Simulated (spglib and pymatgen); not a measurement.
VCrO$_{4}$: one structure

VCrO₄: orthorhombic, a = 5.5625 Å, b = 8.2415 Å, c = 6.0328 Å, α = 90.00°, β = 90.00°, γ = 90.00°.

Question: Compute d for (0 2 -1) and (131) and their interplanar angle.

Answer: d(0 2 -1) = 3.403 Å, d(131) = 2.280 Å, angle between normals 61.8°; both lie in the zone [5 -1 -2].

Question: Compute d for (-1 0 1) and (013) and their interplanar angle.

Answer: d(-1 0 1) = 4.089 Å, d(013) = 1.954 Å, angle between normals 48.8°; both lie in the zone [-1 3 -1].

Question: Give the spacings of the planes (123) and (112) and the angle between them.

Answer: d(123) = 1.719 Å, d(112) = 2.524 Å, angle between normals 10.5°; both lie in the zone [1 1 -1].

The structure is the DFT-relaxed one (GGA, GGA+U or r2SCAN) of Materials Project entry mp-19418. (spglib and pymatgen; tolerance 0.01 Å.)
